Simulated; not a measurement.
The gradient vanishes at this geometry of [Ga(Me)2Cl]+.

```xyz
10

Ga     0.7696    -0.1266     0.3585
C     -1.0767    -1.3847     0.1501
H     -0.6289    -2.1906    -0.4290
H     -1.7684    -0.7209    -0.3582
H     -1.2391    -1.5733     1.2097
C      0.4816     1.6091    -0.4779
H      1.2532     1.7040    -1.2454
H      0.6249     2.3505     0.3115
H     -0.5147     1.6757    -0.9076
Cl     2.0984    -1.3433     1.3883
```
Charge +1, spin multiplicity 2.

Question: A frequency calculation with PBE0/def2-TZVP, unrestricted as run follows. What does it show?

Answer: First-order saddle, 64i cm⁻¹. Vibrational wavenumbers (cm⁻¹): 64i, 20, 92, 127, 130, 273, 442, 490, 500, 578, 748, 787 (the lowest ones). The lowest imaginary mode moves mainly H8, H9, H7. Stepping along it and relaxing lowers the energy by 0.25 kcal/mol: the bonds are kept, in a shape that is planar with angles of 105°, 108° and 148° (that point against this one: another conformation, Cl–Ga–C–H torsions 0/59/120/180° against 57/58/59/61/178/180°), and the point group is then Cs (minimum). At this point <S²> = 0.76.
